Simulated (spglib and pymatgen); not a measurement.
# Eu11(ZnSb2)6 structure problem

```yaml
crystal:
  lattice:
    - [15.77874, -2.39857, 0.00000]
    - [15.77874, 2.39857, 0.00000]
    - [-4.09477, 0.00000, 11.43882]
  atoms:
    - { symbol: Eu, position: [0.98170, 0.98170, 0.32340] }
    - { symbol: Eu, position: [0.01830, 0.01830, 0.67660] }
    - { symbol: Eu, position: [0.88550, 0.88550, 0.48960] }
    - { symbol: Eu, position: [0.11450, 0.11450, 0.51040] }
    - { symbol: Eu, position: [0.87370, 0.87370, 0.98050] }
    - { symbol: Eu, position: [0.12630, 0.12630, 0.01950] }
    - { symbol: Eu, position: [0.79950, 0.79950, 0.65340] }
    - { symbol: Eu, position: [0.20050, 0.20050, 0.34660] }
    - { symbol: Eu, position: [0.71900, 0.71900, 0.86070] }
    - { symbol: Eu, position: [0.28100, 0.28100, 0.13930] }
    - { symbol: Eu, position: [0.00000, 0.00000, 0.00000] }
    - { symbol: Zn, position: [0.78250, 0.78250, 0.32810] }
    - { symbol: Zn, position: [0.21750, 0.21750, 0.67190] }
    - { symbol: Zn, position: [0.59870, 0.59870, 0.74320] }
    - { symbol: Zn, position: [0.40130, 0.40130, 0.25680] }
    - { symbol: Zn, position: [0.45500, 0.45500, 0.75570] }
    - { symbol: Zn, position: [0.54500, 0.54500, 0.24430] }
    - { symbol: Sb, position: [0.91290, 0.91290, 0.76510] }
    - { symbol: Sb, position: [0.08710, 0.08710, 0.23490] }
    - { symbol: Sb, position: [0.85310, 0.85310, 0.21630] }
    - { symbol: Sb, position: [0.14690, 0.14690, 0.78370] }
    - { symbol: Sb, position: [0.69220, 0.69220, 0.54000] }
    - { symbol: Sb, position: [0.30780, 0.30780, 0.46000] }
    - { symbol: Sb, position: [0.54670, 0.54670, 0.88320] }
    - { symbol: Sb, position: [0.45330, 0.45330, 0.11680] }
    - { symbol: Sb, position: [0.54560, 0.54560, 0.50230] }
    - { symbol: Sb, position: [0.45440, 0.45440, 0.49770] }
    - { symbol: Sb, position: [0.29470, 0.29470, 0.86000] }
    - { symbol: Sb, position: [0.70530, 0.70530, 0.14000] }
```

**Question.** Convert this structure to an XYZ file.

**Answer.** 
```xyz
29
Lattice="15.7787 -2.3986 0.0000 15.7787 2.3986 0.0000 -4.0948 0.0000 11.4388" Properties=species:S:1:pos:R:3 pbc="T T T"
Eu    29.6557     0.0000     3.6993
Eu    -2.1930     0.0000     7.7395
Eu    25.9394     0.0000     5.6004
Eu     1.5234     0.0000     5.8384
Eu    23.5569     0.0000    11.2158
Eu     3.9059     0.0000     0.2231
Eu    22.5547     0.0000     7.4741
Eu     4.9080     0.0000     3.9647
Eu    19.1655     0.0000     9.8454
Eu     8.2973     0.0000     1.5934
Eu     0.0000     0.0000     0.0000
Zn    23.3502     0.0000     3.7531
Zn     4.1125     0.0000     7.6857
Zn    15.8502     0.0000     8.5013
Zn    11.6125     0.0000     2.9375
Zn    11.2642     0.0000     8.6443
Zn    16.1985     0.0000     2.7945
Sb    25.6759     0.0000     8.7518
Sb     1.7868     0.0000     2.6870
Sb    26.0360     0.0000     2.4742
Sb     1.4267     0.0000     8.9646
Sb    19.6329     0.0000     6.1770
Sb     7.8298     0.0000     5.2619
Sb    13.6360     0.0000    10.1028
Sb    13.8267     0.0000     1.3361
Sb    15.1610     0.0000     5.7457
Sb    12.3018     0.0000     5.6931
Sb     5.7785     0.0000     9.8374
Sb    21.6842     0.0000     1.6014
```

Structure: Materials Project mp-1193786, relaxed with DFT. By spglib and pymatgen, symprec 0.01 Å.
